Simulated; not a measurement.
# Ag2Br (built on the sites of a database entry of Ag2F): a soft mode frozen in, part 2 of 2

Aim: this structure of Ag2Br (built on the sites of a database entry of Ag2F) is to be tested for unstable modes, and one is followed downhill.

DFT RPBE, scalar-relativistic, plane waves, PAW.

So far. Step 4 (The mode frozen in, largest atomic shift 0.32 Å): The run ends at a pressure of 0.33 GPa, with forces up to 0.12 eV/Å. Step 5 (Energy along the mode, all amplitudes (two of the runs …): The lowest of the steps tried is at 0.32 Å, 3.51 meV/atom below the parent; the bottom of the well need not coincide with a step.

The structure was built from a prototype and need not be the compound's stable phase.

## 6. Relaxing from the distorted cell

Starting from the lowest point found, all atoms and the cell are let go, so that strain and other modes of the same symmetry can join in.

The input, input.yaml:

```yaml
crystal:
  lattice:
    - [0.0, 0.0, 6.1603525706]
    - [5.5034484585, 3.1774107391, 0.0]
    - [5.8109e-06, 6.3548315431, 0.0]
  atoms:
    - { symbol: Ag, position: [0.3388492859, 0.3477773033, -0.007222161] }
    - { symbol: Ag, position: [0.3388493525, 0.6594447676, 0.3477773033] }
    - { symbol: Ag, position: [0.3388493192, -0.0072223329, 0.6594445957] }
    - { symbol: Ag, position: [0.6611506475, 0.007222161, 0.3188893634] }
    - { symbol: Ag, position: [0.6611507141, 0.3188893633, 0.6738885657] }
    - { symbol: Ag, position: [0.6611506808, 0.6738895236, 1.007221547] }
    - { symbol: Br, position: [6.281e-07, 0.3333333333, 0.3333333333] }
    - { symbol: Br, position: [-0.0519438226, 0.6666664772, 0.6666668561] }
    - { symbol: Br, position: [0.0519450788, 1.895e-07, 0.9999998105] }
kpoints:
  mp_grid: { grid: [6, 6, 6] }
hamiltonian:
  xc: rpbe
scf:
  occupations: { method: methfessel_paxton, width: 0.15 }
output:
  forces: true
  stress: true
  eigenvalues: true
relax:
  adjacent_minimum: "off"
  f_tol: 0.002
  max_steps: 120
  cell: { stress_tol: 0.03 }
```

The run is started by

```sh
> dft run input.yaml --threads 8 --pin off --max-ram 14336MiB --backend cpu --events-out ev --progress --plain --runs-dir out
```

Numbers of over 12 decimals in the logs are rounded to 6 here.

Output:

```text
[...]
Crystal: 9 atoms, lattice volume = 215.449 Å³
Basis set: ecut = 420 eV, 4221 PW (Γ), exchange–correlation on 90×90×90 points (8 copies of the dense FFT grid, shifted against one another)
Bands: 81, of which v1, the nominal top of the filled ones, is band 68 counted from 1 (67 counted from 0)
Symmetry: 6 space group operations
[...]
k-points: 44 of 216
[...]
SCF iter   1: F=—  HF=-53959.765550 eV  |F-HF|=—  |Δ(HF+E_count)|=         —  Δρ=4.28e-3  dr2=3.96e-2  ethr=1.77e-3  ⟨swp⟩=6.0  Hψ=12443  notcnv=0  defer=31
[...]
SCF iter   8: F=-53959.760905 eV  HF=-53959.760905 eV  |F-HF|=7.68e-9  |Δ(HF+E_count)|=   2.95e-7  S|Δr|=    0.00e0  Δρ=3.63e-6  dr2=6.48e-8  ethr=7.41e-11  ⟨swp⟩=11.0  Hψ=17718  notcnv=0
SCF 1 converged in 8 iterations: F = -53959.760905 eV  dr2 = 6.48e-8
[...]
relax step   1: F+E_penalty+E_count = -53959.76090493 eV  Δ(F+E_penalty+E_count) = +0.000e0 eV  max|allowed force component| = 8.939e-2 eV/Å  Δτ_max = 0.0000 Å  P = +0.326 GPa  Ω = 215.449 Å³  (8 SCF iters, dr2 threshold 1.00e-7 eV, accepted)
Crystal: 9 atoms, lattice volume = 215.806 Å³
Basis set: ecut = 420 eV, 4245 PW (Γ), exchange–correlation on 90×90×90 points (8 copies of the dense FFT grid, shifted against one another)
[...]
iter 1 solved again at ethr=5.17e-6 eV; its pass at ethr=3.10e-3 eV (dr2=6.99e-3 eV) is discarded
[...]
SCF iter   7: F=-53959.799448 eV  HF=-53959.799448 eV  |F-HF|=1.52e-8  |Δ(HF+E_count)|=   1.07e-7  S|Δr|=    0.00e0  Δρ=4.78e-6  dr2=5.42e-8  ethr=6.67e-10  ⟨swp⟩=4.0  Hψ=11398  notcnv=0
SCF 2 converged in 7 iterations: F = -53959.799448 eV  dr2 = 5.42e-8
relax step   2: F+E_penalty+E_count = -53959.79944763 eV  Δ(F+E_penalty+E_count) = -3.854e-2 eV  max|allowed force component| = 5.697e-2 eV/Å  Δτ_max = 0.0575 Å  P = -0.102 GPa  Ω = 215.806 Å³  energy of the carried Pulay correction = -9.969e-5 eV  (7 SCF iters, dr2 threshold 9.00e-7 eV, accepted)
Crystal: 9 atoms, lattice volume = 216.017 Å³
Basis set: ecut = 420 eV, 4185 PW (Γ), exchange–correlation on 90×90×90 points (8 copies of the dense FFT grid, shifted against one another)
[...]
SCF iter   8: F=-53959.858958 eV  HF=-53959.858958 eV  |F-HF|=1.05e-8  |Δ(HF+E_count)|=   2.85e-7  S|Δr|=    0.00e0  Δρ=3.24e-6  dr2=2.55e-8  ethr=1.50e-10  ⟨swp⟩=6.2  Hψ=14366  notcnv=0
SCF 3 converged in 8 iterations: F = -53959.858958 eV  dr2 = 2.55e-8
relax step   3: F+E_penalty+E_count = -53959.85895831 eV  Δ(F+E_penalty+E_count) = -5.951e-2 eV  max|allowed force component| = 9.853e-2 eV/Å  Δτ_max = 0.1926 Å  P = -0.796 GPa  Ω = 216.017 Å³  energy of the carried Pulay correction = -1.584e-4 eV  (8 SCF iters, dr2 threshold 2.03e-7 eV, accepted)
[...]
relax step   4: F+E_penalty+E_count = -53959.85318990 eV  Δ(F+E_penalty+E_count) = +5.768e-3 eV  max|allowed force component| = 1.537e-1 eV/Å  Δτ_max = 0.0695 Å  P = +0.329 GPa  Ω = 210.601 Å³  energy of the carried Pulay correction = +1.381e-3 eV  (6 SCF iters, dr2 threshold 9.00e-7 eV, rejected (line search))
[...]
relax step   5: F+E_penalty+E_count = -53959.87428103 eV  Δ(F+E_penalty+E_count) = -1.532e-2 eV  max|allowed force component| = 4.072e-2 eV/Å  Δτ_max = 0.0125 Å  P = -0.321 GPa  Ω = 213.651 Å³  energy of the carried Pulay correction = +5.059e-4 eV  (10 SCF iters, accepted)
[...]
relax step   6: F+E_penalty+E_count = -53959.88170425 eV  Δ(F+E_penalty+E_count) = -7.423e-3 eV  max|allowed force component| = 7.715e-3 eV/Å  Δτ_max = 0.0249 Å  P = +0.011 GPa  Ω = 212.355 Å³  energy of the carried Pulay correction = +8.751e-4 eV  (7 SCF iters, dr2 threshold 8.99e-7 eV, accepted)
[...]
relax step   7: F+E_penalty+E_count = -53959.88219487 eV  Δ(F+E_penalty+E_count) = -4.906e-4 eV  max|allowed force component| = 1.267e-3 eV/Å  Δτ_max = 0.0091 Å  P = +0.020 GPa  Ω = 212.405 Å³  energy of the carried Pulay correction = +8.607e-4 eV  (8 SCF iters, dr2 threshold 3.72e-9 eV, accepted)
[...]
SCF iter   5: F=-53959.881235 eV  HF=-53959.881235 eV  |F-HF|=2.91e-11  |Δ(HF+E_count)|=   1.14e-9  S|Δr|=    0.00e0  Δρ=7.74e-8  dr2=1.33e-11  ethr=1.00e-12  ⟨swp⟩=7.7  Hψ=17146  notcnv=0
SCF 8 converged in 5 iterations: F = -53959.881235 eV  dr2 = 1.33e-11
relax step   8: F+E_penalty+E_count = -53959.88123500 eV  Δ(F+E_penalty+E_count) = +9.599e-4 eV  max|allowed force component| = 1.284e-3 eV/Å  Δτ_max = 0.0000 Å  P = +0.019 GPa  Ω = 212.405 Å³  stress off target by 2.79e-2 GPa  SCF on the basis re-selected at this cell (its energy is not comparable with the rows above)  (5 SCF iters)
basis re-selected at this cell: Δ(F+E_penalty+E_count) = +9.599e-4 eV, ΔP = -0.000 GPa vs the last step (what re-selecting the basis moved, of the pressure what is left beyond the Pulay correction that the steps carried, after the strain that the cell walked since its last selection, with what the two solves' SCF thresholds leave and, on support functions, any second-order correction that the steps lacked; it is no m [...]
SCF converged after 5 iterations
[...]
Free energy (F): -53959.881235 eV
[...]
Internal energy: -53959.881873 eV  (E = F + TS)
E sigma→0 (E₀):  -53959.881394 eV
Entropy (-TS):   0.000638 eV (0.071 meV/atom)
Fermi energy:    9.591829 eV
[...]
--- Forces (eV/Å), atoms counted from 1 ---
  atom   1  Ag     0.00083283     0.00096870     0.00128393
  atom   2  Ag    -0.00125534     0.00023690     0.00128393
  atom   3  Ag     0.00042251    -0.00120560     0.00128393
  atom   4  Ag     0.00125534    -0.00023690    -0.00128393
  atom   5  Ag    -0.00083283    -0.00096870    -0.00128393
  atom   6  Ag    -0.00042251     0.00120560    -0.00128393
  atom   7  Br    -0.00000000     0.00000000     0.00000000
  atom   8  Br    -0.00000000    -0.00000000     0.00092450
  atom   9  Br     0.00000000     0.00000000    -0.00092450
  max |Σ_I F_I| component: 1.84e-18 eV/Å
--- Stress (GPa, compression-positive) ---
        0.027880       0.000000      -0.000000
       -0.000000       0.027880       0.000000
       -0.000000       0.000000       0.001969
  P = ⅓ Tr σ = 0.0192 GPa (0.192 kbar)
--- Band table (eV; the first three rows and the last of 44) ---
  k-point 0: bands = [... 64 lower, 8.2562, 8.5638, 8.5638, 11.4409, 12.2992, 12.2992, 12.3186, 12.3186, ... 9 higher]
  k-point 1: bands = [... 64 lower, 8.1008, 8.4954, 8.5179, 10.4771, 11.1963, 11.6394, 12.9867, 13.1031, ... 9 higher]
  k-point 2: bands = [... 64 lower, 7.8298, 8.3188, 8.3743, 9.2440, 10.4833, 11.2429, 13.0248, 13.5251, ... 9 higher]
  k-point 43: bands = [... 64 lower, 8.3951, 8.3951, 9.7317, 9.7317, 10.0144, 12.5224, 12.5224, 13.2974, ... 9 higher]
--- Relaxed structure (7 steps of the walk, 6 accepted, 1 SCFs on fresh bases) ---
  F+E_penalty+E_count = -53959.88123500 eV   max|allowed force component| = 1.284e-3 eV/Å   (the final SCF, on the basis selected at the relaxed cell)
  cell:  # Å, volume = 212.4054 Å³
    - [0, 0, 6.241632]
    - [5.428743, 3.134280, 0]
    - [5.732056884766908e-6, 6.268569, 0]
  atoms:
    - { symbol: Ag, position: [0.338208, 0.397255, -0.036857] }
    - { symbol: Ag, position: [0.338208, 0.639602, 0.397255] }
    - { symbol: Ag, position: [0.338208, -0.036857, 0.639602] }
    - { symbol: Ag, position: [0.661792, 0.027065, 0.269412] }
    - { symbol: Ag, position: [0.661792, 0.269412, 0.703523] }
    - { symbol: Ag, position: [0.661792, 0.703523, 1.027065] }
    - { symbol: Br, position: [-1.2515326074432105e-19, 0.333333, 0.333333] }
    - { symbol: Br, position: [-0.083785, 0.666667, 0.666667] }
    - { symbol: Br, position: [0.083785, -1.7358034429845563e-17, 1.0] }
```

It took 45 s on 8 threads of Arm Neoverse V2, shared host; peak memory 1.3 GiB; 5.8 min of CPU time.

Relaxation path:

| step | energy less that of the first step (eV) | largest force component (eV/Å) | pressure (GPa) | volume (Å³) |
| --- | --- | --- | --- | --- |
| 1 | 0.0000 | 0.0894 | 0.33 | 215.45 |
| 2 | -0.0385 | 0.0570 | -0.10 | 215.81 |
| 3 | -0.0981 | 0.0985 | -0.80 | 216.02 |
| 4 | -0.0923 | 0.1537 | 0.33 | 210.60 |
| 5 | -0.1134 | 0.0407 | -0.32 | 213.65 |
| 6 | -0.1208 | 0.0077 | 0.01 | 212.36 |
| 7 | -0.1213 | 0.0013 | 0.02 | 212.41 |
| 8* | -0.1203 | 0.0013 | 0.02 | 212.41 |

Relaxation steps marked * repeat the geometry before them on a plane-wave basis chosen anew for their cell, so energy and pressure can jump there. Relaxation step 4 was tried and not accepted.

Forces are held to the 6 operations that the run works with; a distortion that breaks them can't arise in this run.

```csv
cell as run,before,after,change
a (Å),6.160,6.242,+1.3 %
b (Å),6.355,6.269,-1.4 %
c (Å),6.355,6.269,-1.4 %
volume (Å³/atom),23.94,23.60,-1.4 %
```

The atoms that moved most (Å, as changes of fractional coordinates times the final cell):

| atom | dx | dy | dz | length |
| --- | --- | --- | --- | --- |
| Ag4 | 0.108 | -0.248 | 0.004 | 0.270 |
| Ag1 | 0.269 | -0.031 | -0.004 | 0.270 |
| Ag5 | -0.269 | 0.031 | 0.004 | 0.270 |
| Ag2 | -0.108 | 0.248 | -0.004 | 0.270 |
| Ag3 | -0.161 | -0.217 | -0.004 | 0.270 |
| Ag6 | 0.161 | 0.217 | 0.004 | 0.270 |
| Br8 | 0.000 | 0.000 | -0.199 | 0.199 |
| Br9 | 0.000 | 0.000 | 0.199 | 0.199 |

The relaxed structure:

```
Ag Br
1.0
     0.00000    0.00000    6.24163
     5.42874    3.13428    0.00000
     0.00001    6.26857    0.00000
Ag Br
6 3
Direct
  0.33821 0.39725 0.96314
  0.33821 0.63960 0.39725
  0.33821 0.96314 0.63960
  0.66179 0.02706 0.26941
  0.66179 0.26941 0.70352
  0.66179 0.70352 0.02706
  0.00000 0.33333 0.33333
  0.91621 0.66667 0.66667
  0.08379 0.00000 0.00000
```

Numbers from this step:

| Property | Result |
| --- | --- |
| pressure | 0.01924 GPa |
| volume per atom | 23.60 Å³ |

The distorted start has space group P-3; the relaxation ends in P-3.

## 7. Results

- unstable mode of the parent: q = (0.333, 0.333, 0), 42i cm⁻¹
- depth at the lowest point sampled: 3.51 meV/atom
- largest atomic shift at that point: 0.32 Å
- space group reached (within 0.01 Å): P-3
- energy gained over the parent (first relaxation, on the mesh of the frozen mode): 16.8 meV/atom
- volume per atom, phase reached: 23.6 Å³

In words: Along this mode the structure falls into P-3, 16.8 meV/atom below the parent. At the parent's cell the well is 3.507 meV/atom deep on the steps tried, with its lowest point at a shift of 0.32 Å. Relaxing atoms and cell changes the gain by +13.32 meV/atom against the lowest step (energies at zero smearing). Most of the total comes from this relaxation. The modes of the phase reached were not computed on this path. Of the 2 patterns followed to their end from this parent, this one ends 81.0 meV/atom above the lowest, C2/m. Each path keeps the symmetry of its pattern, so a lower phase may lie along a pattern not tried. The q mesh is too sparse to interpolate, so only the solved wavevectors are given. With no gap, or one that is small against the smearing, the frequencies hang on the k mesh and the smearing, most of all near Kohn anomalies. The phonon runs are without spin polarisation, although the cell has an odd electron count. A phonon run warned that its eigensolver left some bands unconverged in a pass. The starting cell was built on a prototype and not taken from a measurement, so the phase need not exist.

[Logs are printed without paths, hosts, clocks, repeated set-up lines and the standing remarks that a program may print on its own settings, such as how far it seeks lower states.]

[Hosts, paths, dates, database ids (printed as entryN), source tags and the programs' standing remarks are cut or masked in the printed files.]
